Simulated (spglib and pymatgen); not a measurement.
Consider the following.

```xyz
13
Lattice="-2.4541 4.2311 4.2436 2.4541 -4.2311 4.2436 2.4541 4.2311 -4.2436" Properties=species:S:1:pos:R:3 pbc="T T T"
Hf     0.0000     0.0000     0.0000
Al     0.0000     0.0000     2.9191
Al     0.0000     0.0000     5.5680
Al     0.0000     5.6226     0.0000
Al     0.0000     2.8396     0.0000
Al     0.0000     4.2311     2.6721
Al     2.4541     0.0000     1.5715
Fe    -1.2270     2.1155     2.1218
Fe     1.2270    -2.1155     2.1218
Fe     1.2270     2.1155     2.1218
Fe     1.2270     2.1155    -2.1218
Fe     2.4541     2.0229     0.0000
Fe     0.0000     2.2082     4.2436
```

Task: Find the space group, the conventional cell and the occupied Wyckoff positions.

Result: Orthorhombic, point group mmm, Pearson symbol oI26; the primitive cell holds 13 atoms. Sites, in one of the equivalent choices of origin:

Space group Immm (No. 71); a = 4.9082 Å, b = 8.4622 Å, c = 8.4871 Å, α = β = γ = 90.00°

```tsv
atom	site	symmetry	x	y	z
Hf	2a	mmm	0.0000	0.0000	0.0000
Al	4i	mm2	0.0000	0.0000	0.3439
Al	4g	m2m	0.0000	0.3356	0.0000
Al	4j	mm2	0.5000	0.0000	0.1852
Fe	8k	-1	0.2500	0.2500	0.2500
Fe	4h	m2m	0.5000	0.2390	0.0000
```

Structure: Materials Project mp-1224395, relaxed with DFT. (spglib and pymatgen; tolerance 0.01 Å.)
